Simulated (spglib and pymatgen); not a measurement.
**Cs2RbTlCl6: one structure**

The cell below is in an arbitrary setting: basis, origin, orientation and order of atoms are not standard.

```
Cs2RbTlCl6
1.0
   -0.36668    -4.62056     6.67600
   -0.94733     2.06005    11.26787
   -5.61933    -5.84136     0.59551
Cl Cs Rb Tl
6 2 1 1
Direct
  0.51406   0.75336   0.88901
  0.97052   0.75336   0.88901
  0.42698   0.29690   0.43255
  0.42698   0.29690   0.88901
  0.97052   0.29690   0.88901
  0.51406   0.75336   0.34547
  0.97052   0.77513   0.38901
  0.97052   0.27513   0.38901
  0.97052   0.02513   0.88901
  0.97052   0.52513   0.88901
```

Task: Determine the space group and list the independent atoms.

Result: Cubic, point group m-3m, Pearson symbol cF40; the primitive cell holds 10 atoms. Sites, in one of the equivalent choices of origin:

Space group Fm-3m (No. 225); a = 11.4937 Å, b = 11.4937 Å, c = 11.4937 Å, α = 90.00°, β = 90.00°, γ = 90.00°

```tsv
atom	site	symmetry	x	y	z
Cs	8c	-43m	0.2500	0.2500	0.2500
Rb	4b	m-3m	0.5000	0.5000	0.5000
Tl	4a	m-3m	0.0000	0.0000	0.0000
Cl	24e	4m.m	0.0000	0.0000	0.2282
```

Structure: Materials Project mp-1112004, relaxed with DFT. (spglib and pymatgen; tolerance 0.01 Å.)
